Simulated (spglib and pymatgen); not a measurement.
Simulated powder pattern, Cu Kα1, λ = 1.54056 Å (kinematic, ideal powder, no thermal factors, no anomalous dispersion; the 14 strongest lines at most, above 1 %, up to 2θ = 90°):

| 2θ (°) | I/Imax (%) |
|---|---|
| 26.85 | 24 |
| 35.31 | 20 |
| 35.64 | 12 |
| 37.58 | 21 |
| 38.69 | 16 |
| 38.80 | 100 |
| 38.92 | 63 |
| 39.85 | 18 |
| 39.91 | 12 |
| 43.32 | 15 |
| 48.64 | 12 |
| 49.76 | 35 |
| 53.06 | 24 |
| 75.70 | 16 |

### Question
Which structure gives this pattern?
A) Li(FeP)2, I4/mmm (No. 139), a = b = 3.7622 Å, c = 9.0453 Å, α = β = γ = 90.00°
B) SmDyFe4, F-43m (No. 216), a = b = c = 7.3616 Å, α = β = γ = 90.00°
C) Mn3FeP4, Pm (No. 6), a = 5.1982 Å, b = 3.1971 Å, c = 5.8515 Å, α = γ = 90.00°, β = 90.13°
D) DyFe5P3, Pnma (No. 62), a = 11.9276 Å, b = 3.6618 Å, c = 10.3975 Å, α = β = γ = 90.00°

### Answer
D, DyFe5P3, Pnma (No. 62), a = 11.9276 Å, b = 3.6618 Å, c = 10.3975 Å, α = β = γ = 90.00°

Other candidates: Mn3FeP4, DFT-relaxed, Materials Project mp-1221749; Li(FeP)2, DFT-relaxed, Materials Project mp-758741; SmDyFe4, DFT-relaxed, Materials Project mp-1219091.

Structure: Materials Project mp-1201079, relaxed with DFT. Analysis: spglib and pymatgen, 0.01 Å.
